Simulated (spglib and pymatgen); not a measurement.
**YRh$_{5}$: one structure**

```cif
data_Rh5Y
_chemical_formula_sum 'Y1 Rh5'
_space_group_name_H-M_alt 'P6/mmm'
_space_group_IT_number 191
_space_group_name_Hall '-P 6 2'
_cell_length_a 5.25320
_cell_length_b 5.25320
_cell_length_c 4.33105
_cell_angle_alpha 90.000
_cell_angle_beta 90.000
_cell_angle_gamma 120.000
loop_
_atom_site_label
_atom_site_type_symbol
_atom_site_symmetry_multiplicity
_atom_site_Wyckoff_symbol
_atom_site_fract_x
_atom_site_fract_y
_atom_site_fract_z
_atom_site_occupancy
Y1 Y 1 a 0.00000 0.00000 0.00000 1
Rh1 Rh 2 c 0.33333 0.66667 0.00000 1
Rh2 Rh 3 g 0.50000 0.50000 0.50000 1
```

Task: Which lines does a powder of this crystal give with Cu Kα radiation (λ = 1.54184 Å)?

Result: Simulated powder pattern, Cu Kα, λ = 1.54184 Å (kinematic, ideal powder, no thermal factors, no anomalous dispersion; the 30 strongest lines at most, above 1 %, up to 2θ = 90°):

| 2θ (°) | d (Å) | I/Imax (%) | hkl |
|---|---|---|---|
| 19.51 | 4.549 | 30 | (1 0 -1 0) |
| 28.45 | 3.137 | 12 | (1 0 -1 1) |
| 34.14 | 2.627 | 18 | (1 1 -2 0) |
| 39.62 | 2.275 | 28 | (2 0 -2 0) |
| 40.15 | 2.246 | 100 | (1 1 -2 1) |
| 41.71 | 2.166 | 34 | (0002) |
| 45.02 | 2.014 | 47 | (2 0 -2 1) |
| 46.44 | 1.955 | 5.7 | (1 0 -1 2) |
| 53.27 | 1.720 | 3.7 | (2 1 -3 0) |
| 54.95 | 1.671 | 9.0 | (1 1 -2 2) |
| 57.68 | 1.598 | 3.3 | (2 1 -3 1) |
| 58.88 | 1.568 | 17 | (2 0 -2 2) |
| 61.11 | 1.516 | 3.2 | (3 0 -3 0) |
| 65.18 | 1.431 | 23 | (3 0 -3 1) |
| 69.85 | 1.347 | 3.1 | (2 1 -3 2) |
| 71.89 | 1.313 | 19 | (2 2 -4 0) |
| 75.08 | 1.265 | 15 | (1 1 -2 3) |
| 75.32 | 1.262 | 1.2 | (3 1 -4 0) |
| 76.72 | 1.242 | 3.3 | (3 0 -3 2) |
| 78.46 | 1.219 | 8.6 | (2 0 -2 3) |
| 79.04 | 1.211 | 1.3 | (3 1 -4 1) |
| 85.35 | 1.137 | 3.0 | (4 0 -4 0) |
| 86.71 | 1.123 | 24 | (2 2 -4 2) |
| 88.41 | 1.106 | 1.0 | (2 1 -3 3) |
| 88.98 | 1.100 | 6.5 | (4 0 -4 1) |

The structure is the DFT-relaxed one (GGA, GGA+U or r2SCAN) of Materials Project entry mp-11565. (spglib and pymatgen; tolerance 0.01 Å.)
